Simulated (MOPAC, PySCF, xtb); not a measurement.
Scan of H2Al, doublet: symmetric bend, bond length relaxed. Scanned: H-Al-H angle. Other coordinates (Al-H bond length) were minimised at B3LYP/def2-TZVP.

Computed with: PM6, unrestricted, heats of formation (MOPAC); GFN1-xTB (xtb); UMP2/6-31G* = PySCF with unrestricted MP2 (frozen core)/6-31G*, spherical d; CCSD(T) on UHF/cc-pVTZ, 5 core orbitals frozen (PySCF).

Energies relative to the lowest point of each profile, in kcal/mol; the last columns give the difference from CCSD(T):

| a / ° | PM6 | GFN1-xTB | UMP2/6-31G* | CCSD(T) | PM6 − CCSD(T) | GFN1-xTB − CCSD(T) | UMP2/6-31G* − CCSD(T) |
|---|---|---|---|---|---|---|---|
| 180 | 17.0 | 19.9 | 23.7 | 22.8 | -5.8 | -2.8 | 1.0 |
| 172 | 15.8 | 18.4 | 21.6 | 20.7 | -4.9 | -2.3 | 0.9 |
| 164 | 12.8 | 15.2 | 17.0 | 16.2 | -3.4 | -1.0 | 0.8 |
| 156 | 9.1 | 12.3 | 12.2 | 11.5 | -2.5 | 0.8 | 0.6 |
| 148 | 5.4 | 9.6 | 7.8 | 7.3 | -1.9 | 2.3 | 0.5 |
| 140 | 2.5 | 7.0 | 4.3 | 4.0 | -1.5 | 3.0 | 0.3 |
| 132 | 0.6 | 4.6 | 1.7 | 1.6 | -1.0 | 3.0 | 0.1 |
| 124 | 0.0 | 2.4 | 0.3 | 0.2 | -0.2 | 2.2 | 0.0 |
| 116 | 0.8 | 0.8 | 0.0 | 0.0 | 0.8 | 0.8 | 0.0 |
| 108 | 3.1 | 0.0 | 1.0 | 1.0 | 2.1 | -1.0 | 0.0 |
| 100 | 7.1 | 0.3 | 3.5 | 3.3 | 3.7 | -3.0 | 0.1 |
| 92 | 12.7 | 2.2 | 7.5 | 7.2 | 5.5 | -5.0 | 0.3 |
| 84 | 20.0 | 6.0 | 13.2 | 12.7 | 7.4 | -6.7 | 0.5 |
| 76 | 29.0 | — | 20.9 | 20.0 | 9.1 | — | 0.9 |
| 68 | 39.4 | — | 30.8 | 29.2 | 10.2 | — | 1.5 |
| 60 | 50.6 | — | 43.1 | 40.6 | 10.0 | — | 2.5 |

PM6 is furthest from CCSD(T) at 68 (10.2 kcal/mol, above); its mean absolute difference over the points is 4.4 kcal/mol.

GFN1-xTB is furthest from CCSD(T) at 84 (-6.7 kcal/mol, below); its mean absolute difference over the points is 2.6 kcal/mol.

UMP2/6-31G* is furthest from CCSD(T) at 60 (2.5 kcal/mol, above); its mean absolute difference over the points is 0.6 kcal/mol.

A dash means that the run gave no value there, or that the column was ended at a point which the program doubted or which failed a test of continuity chosen for this set; such a test can also cut sound points.
